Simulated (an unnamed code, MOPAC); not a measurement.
Reaction (SMILES): Cc1cccnc1 + 10 [H][H] (H2) -> 6 C (CH4) + N (NH3)

Wanted: energy of full hydrogenation (enthalpy at 298 K), in kcal/mol. Conventions: no spin-orbit coupling; non-relativistic; no dispersion term unless named; PM7 with its own dispersion and hydrogen-bond terms. Ab initio and DFT rows: single points at B3LYP-D3(BJ) geometries (unnamed code), with unscaled harmonic terms from B3LYP/6-31G* (unnamed code) at its own minima. Semi-empirical rows: MOPAC heats of formation at their own minima for 298 K. The Hartree-Fock reference of Cc1cccnc1 is unstable towards a lower, spin-broken solution.

| species | coefficient | E at HF/3-21G (unnamed code), Eh | E at PBE0/def2-TZVPD (unnamed code), Eh | H(298 K) - E, kcal/mol | heat of formation at PM7 (MOPAC), kcal/mol |
|---|---|---|---|---|---|
| Cc1cccnc1 | -1 | -284.13256 | -287.35930 | 77.58 | 22.06 |
| [H][H] (H2) | -10 | -1.12290 | -1.16825 | 8.44 | -32.01 |
| C (CH4) | +6 | -39.97677 | -40.47422 | 30.76 | -14.40 |
| N (NH3) | +1 | -55.87083 | -56.51502 | 24.05 | -4.26 |

Measured values: Active Thermochemical Tables 1.112 (ions: stationary electron), as tabulated in the package chemicals; CRC Handbook, as tabulated in the package chemicals; they hold spin-orbit and core effects, anharmonicity.  Value to compare with, the measured value: -143.2 kcal/mol. 1 Eh = 627.5095 kcal/mol.

Task: Work the quantity out at each level, and compare with the measured value.

Result: 
- HF/3-21G: the sum of coefficient times E is -0.36989 Eh, or -232.11 kcal/mol; the thermal terms add 46.63. Result: -185.5 kcal/mol. Its error against the measured value is -42.3 kcal/mol.
- PBE0/def2-TZVPD: the sum of coefficient times E is -0.31854 Eh, or -199.89 kcal/mol; the thermal terms add 46.63. Result: -153.3 kcal/mol. Its error against the measured value is -10.1 kcal/mol.
- PM7: the sum of coefficient times heat of formation is 207.38 kcal/mol; it needs no thermal term. Its error against the measured value is 350.6 kcal/mol.
